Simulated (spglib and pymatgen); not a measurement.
## K₂TeSe₃: a form to analyse

Space group P2₁/c (No. 14); a = 10.273 Å, b = 6.634 Å, c = 13.241 Å, α = 90.00°, β = 105.31°, γ = 90.00°

```json
[
 {"atom": "K", "site": "4e", "symmetry": "1", "x": "0.4923", "y": "0.2517", "z": "0.3752"},
 {"atom": "K", "site": "4e", "symmetry": "1", "x": "0.1604", "y": "0.2561", "z": "0.0460"},
 {"atom": "Te", "site": "4e", "symmetry": "1", "x": "0.7881", "y": "0.2865", "z": "0.1656"},
 {"atom": "Se", "site": "4e", "symmetry": "1", "x": "0.1619", "y": "0.1522", "z": "0.2972"},
 {"atom": "Se", "site": "4e", "symmetry": "1", "x": "0.5359", "y": "0.2548", "z": "0.1339"},
 {"atom": "Se", "site": "4e", "symmetry": "1", "x": "0.1778", "y": "0.7546", "z": "0.0142"}
]
```

Treat the ions as point charges K +1, Te +4, Se -2: what are the Madelung potentials and the lattice sum per formula unit?

Ewald energy -118.14 eV per K2TeSe3 (-11399 kJ/mol). Potentials: K (4e at 0.492, 0.252, 0.375) -9.94 V, K (4e at 0.160, 0.256, 0.046) -8.95 V, Te (4e) -28.84 V, Se (4e at 0.162, 0.152, 0.297) 17.97 V, Se (4e at 0.536, 0.255, 0.134) 15.94 V, Se (4e at 0.178, 0.755, 0.014) 17.10 V (zero of potential: the cell average). This is the point-charge term alone, without repulsion, polarisation or covalency.

Coordinates from mp-28419 of the Materials Project (computed, not measured). (spglib and pymatgen; tolerance 0.01 Å.)
